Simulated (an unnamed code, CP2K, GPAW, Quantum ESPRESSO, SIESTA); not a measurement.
# CaPt5 (P1, 6 atoms in the cell) computed with different codes at matched settings

Self-consistent single point.

```
CaPt5
1.0
    5.35566     0.00000     0.00000
   -2.67783     4.63814     0.00000
    0.00000     0.00000     4.39443
Ca Pt
1 5
Direct
  0.00031   0.00096   0.01205
  0.33242   0.68951   0.03193
  0.67420   0.33655   0.94939
  0.50294   0.99927   0.49920
  0.49092   0.50172   0.51942
  0.99922   0.47200   0.48802
```

All programs got the same cell, k-point mesh and kind of occupations (in the unnamed code's words: kpoints.mp_grid.grid = 4 4 4; scf.occupations.method = gaussian; scf.occupations.width = 0.0073 Ry); potentials, basis and cutoffs are each program's usual ones.

```csv
code,model,pressure (GPa),largest force (eV/Å),k-points,cutoff
GPAW,"LDA (Perdew-Wang 92), GPAW PAW datasets LDA (gpaw-data 1.0.1)",-3.01,3.696,36,550 eV
CP2K,"LDA (Pade form), GPW, DZVP-MOLOPT-SR-GTH basis, GTH-PADE potentials (GTH_POTENTIALS)",-24.30,1.507,36,grid 500 Ry
unnamed code,"LDA (PW92), PAW files made with PBE",-2.29,3.931,36,30.9 Ry
SIESTA,"LDA PW92, numerical atomic orbitals DZP, PseudoDojo LDA standard norm-conserving potentials (rewritten from UPF to PSML)",0.67,4.678,44,grid 350 Ry
Quantum ESPRESSO,"LDA (PZ), GBRV 1.5 ultrasoft (LDA) pseudopotentials",-3.12,3.947,36,40 Ry
```

Size of the force on each atom (eV/Å): Sizes of forces hide their directions.

```csv
code,Ca1,Pt2,Pt3,Pt4,Pt5,Pt6
GPAW,0.125,2.371,3.696,0.495,1.468,0.953
CP2K,0.095,0.836,1.507,0.252,0.619,0.607
unnamed code,0.128,2.532,3.931,0.519,1.526,0.985
SIESTA,0.168,2.995,4.678,0.611,1.801,1.134
Quantum ESPRESSO,0.128,2.541,3.947,0.518,1.528,0.985
```

The spread over the programs that give each value: pressure within 24.97 GPa; largest force within 3.171 eV/Å.

The starting cell comes from a database of computed structures (which also holds hypothetical and non-ambient phases and stackings), without a prior relaxation at this level. Its atoms were displaced at random from the sites of space group no. 191. On the unnamed code's run: Spin-orbit coupling is off. Spin polarisation is off. In the base run, forces exceed 1 eV/Å. Without a gap this mesh is coarse (it stands for a supercell whose shortest vector is 18 Å).

### Question
Why do the programs differ, and what cannot be compared?

### Answer
Differences of this kind can come from the potentials, where these differ, and from what each basis and cutoff leave unconverged. The valence holds different numbers of electrons (GPAW 90, CP2K 100, the unnamed code 100, SIESTA 100, Quantum ESPRESSO 90). The zero of total energies and Fermi levels follows the potentials and each program's conventions, so they are not compared here. CP2K and SIESTA use small atom-centred bases, whose incompleteness enters pressures, forces and empty levels differently from a plane-wave cutoff. The unnamed code's pressure is given at a fixed set of plane waves, as the other plane-wave codes print theirs; with its correction for the finite basis it is -2.25 GPa. The unnamed code's smearing width was typed in Ry to four decimals, so it matches the others to a few per cent. The same LDA comes in different parametrisations, which differ slightly. The programs reduce the same mesh by symmetry to different extents, which changes the work and not the result. In the pressure, CP2K (by 21.29) and SIESTA (by 3.68) lie more than 1 GPa from the median of the plane-wave programs. In the force vectors, GPAW (by 0.235), CP2K (by 2.428) and SIESTA (by 0.748) lie more than 0.08 eV/Å from the median of the plane-wave programs.

The shared mesh is coarse (it stands for a supercell whose shortest vector is 18 Å), so the values are not converged in it.

Left out of this page: ABINIT (stopped by limits of time or memory); FLEUR (not drawn, or without a comparable value).

Keys are those of the unnamed code.
